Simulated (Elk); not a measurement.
# How a calculation on SiAg3 (P-6m2, 4 atoms in the cell) responds to its settings

SiAg3 has the hexagonal space group P-6m2 (No. 187), Pearson symbol hP4. Conventional cell: a = 2.940 Å, b = 2.940 Å, c = 9.222 Å, α = 90.00°, β = 90.00°, γ = 120.00°. Si on 1b is surrounded by 6 Ag at 2.772 Å. Ag1 on 1a is coordinated by 12 Ag at 2.940–2.956 Å (anticuboctahedral). Ag2 on 2h sees 3 Si at 2.772 Å and 9 Ag at 2.940–2.956 Å (anticuboctahedral). (Neighbours: up to the widest gap in distance over summed covalent radii, below 1.35, at either atom; cation-cation and far metal-metal contacts left out.)

Base run A: LDA (PW92), all-electron FP-LAPW, Elk's shipped species files, default APW+lo basis (Elk 10.2.4), self-consistent single point.

Its settings: stype = 1; swidth = 0.00999582 Ha; ngridk = 8 8 3; vkloff = 0.5 0.5 0.5; maxscl = 100.

The starting cell comes from a database of computed structures (which also holds hypothetical and non-ambient phases and stackings), without a prior relaxation at this level. Values depend on the basis (sphere radii, cutoffs, local orbitals), which need not be converged.

ΔE is the total energy (no entropy term) per atom less that of run A. A dash stands where there is no value to compare (another energy zero or no entropy term, no result, no spin, no clean gap, or a mesh too coarse for one). 

```json
[
 {"run": "A", "stype, swidth": "1, 0.00999582 Ha", "ΔE (meV/atom)": "0.00"},
 {"run": "B", "stype, swidth": "0, 0.00734986 Ha", "ΔE (meV/atom)": "2.1"},
 {"run": "C", "stype, swidth": "0, 0.0110248 Ha", "ΔE (meV/atom)": "4.8"},
 {"run": "D", "stype, swidth": "default, 0.00183747 Ha", "ΔE (meV/atom)": "–"},
 {"run": "E", "stype, swidth": "default, 0.00367493 Ha", "ΔE (meV/atom)": "–"},
 {"run": "F", "stype, swidth": "1, 0.00183747 Ha", "ΔE (meV/atom)": "-0.91"},
 {"run": "G", "stype, swidth": "1, 0.0110248 Ha", "ΔE (meV/atom)": "-0.21"}
]
```

Run C against A: The total energy goes up by 4.8 meV/atom.

Run B against A: The total energy rises by 2.1 meV/atom.

Run F against A: The total energy stays essentially unchanged (within 1 meV/atom).
